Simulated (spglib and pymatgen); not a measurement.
Film: TbHg3, P6₃/mmc (No. 194), a = b = 6.6248 Å, c = 4.9494 Å, α = β = 90.00°, γ = 120.00°.

Substrate: MgO, Fm-3m (No. 225), a = b = c = 4.1940 Å, α = β = γ = 90.00°; face (001).

Question: Find a small coincidence cell for low-index faces of TbHg3 on MgO (001), and its misfit.

Answer: This is not unique; one that fits is lattice matching after Zur and McGill, cells up to 250 Å², about 3 % in length and 1 % in angle, strain as put on the film; geometry alone, chemistry at the interface ignored.

```json
[
 {"film face": "(001)", "film meshes": "none", "substrate meshes": "–", "area (Å²)": "–", "side 1 (Å)": "–", "side 2 (Å)": "–", "angle (°)": "–", "strain 1 (%)": "–", "strain 2 (%)": "–"},
 {"film face": "(100)", "film meshes": "4", "substrate meshes": "15", "area (Å²)": "131.9", "side 1 (Å)": "6.63", "side 2 (Å)": "19.89", "angle (°)": "90.0", "strain 1 (%)": "+0.1", "strain 2 (%)": "+0.5"},
 {"film face": "(110)", "film meshes": "3", "substrate meshes": "19", "area (Å²)": "167.1", "side 1 (Å)": "12.23", "side 2 (Å)": "14.83", "angle (°)": "67.2", "strain 1 (%)": "-2.2", "strain 2 (%)": "-0.1"},
 {"film face": "(101)", "film meshes": "none", "substrate meshes": "–", "area (Å²)": "–", "side 1 (Å)": "–", "side 2 (Å)": "–", "angle (°)": "–", "strain 1 (%)": "–", "strain 2 (%)": "–"}
]
```

MgO: Coordinates from mp-1265 of the Materials Project (computed, not measured).

Coordinates from mp-867288 of the Materials Project (computed, not measured). (spglib and pymatgen; tolerance 0.01 Å.)
